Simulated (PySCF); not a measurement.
Gas-phase reaction: GeH₂ + O₂ + 2 OH ⇌ Ge(OH)₄

Computed with PySCF (xtb for GFN2) and rigid-rotor harmonic-oscillator thermochemistry at 1 bar. † marks an energy on the PBE0/def2-TZVP geometry and frequencies; other levels use their own. MP2 freezes the core. 6-31G* has spherical d functions here. Open shells (unrestricted): O₂ (multiplicity 3), OH (multiplicity 2, electronic degeneracy 4); the rest are closed-shell singlets. GFN2 has no spin-polarisation term. Spin-orbit splitting is ignored; it lowers the true energy and changes the entropy of OH. Ge: all electrons, no relativistic terms. GeH₂, Ge(OH)₄: computed as isolated molecules; such fragments, hydroxides, amides, oligomers or adducts are transient or little studied in the gas. MP2 isn't extrapolated to the basis-set limit; its ΔH°(298 K) is -1323.4 kJ in def2-SVP and -1424.3 kJ in def2-TZVPP. The harmonic model lacks anharmonicity and excited electronic states, which grow with temperature; levels with a mode under 35 cm⁻¹ are left out. Internal rotation in Ge(OH)₄ is treated as a harmonic vibration of one conformer, which makes the entropy rough.

ΔH° and ΔS° at 298 K: GFN2-xTB -1662 kJ, -433 J/K; HF/6-31G* -929 kJ, -447 J/K; M06-2X/def2-TZVP† -1375 kJ, -441 J/K; MP2/def2-TZVPP† -1424 kJ, -441 J/K; PBE/def2-TZVP† -1259 kJ, -441 J/K; PBE0/def2-SVP† -1243 kJ, -441 J/K.

Question: With the heat capacities included, give log10 K (1 bar) at 600, 800, 1000, 1400, 2500 K from GFN2-xTB, HF/6-31G*, M06-2X/def2-TZVP†, MP2/def2-TZVPP†, PBE/def2-TZVP†, PBE0/def2-SVP†.

Answer: 
```tsv
T (K)	GFN2-xTB	HF/6-31G*	M06-2X/def2-TZVP†	MP2/def2-TZVPP†	PBE/def2-TZVP†	PBE0/def2-SVP†
600	122.2	57.6	96.8	101.0	86.6	85.2
800	86.2	37.5	67.0	70.2	59.4	58.3
1000	64.7	25.5	49.2	51.7	43.1	42.2
1400	40.2	11.9	28.9	30.8	24.6	24.0
2500	13.5	-2.8	7.0	8.0	4.5	4.2
```
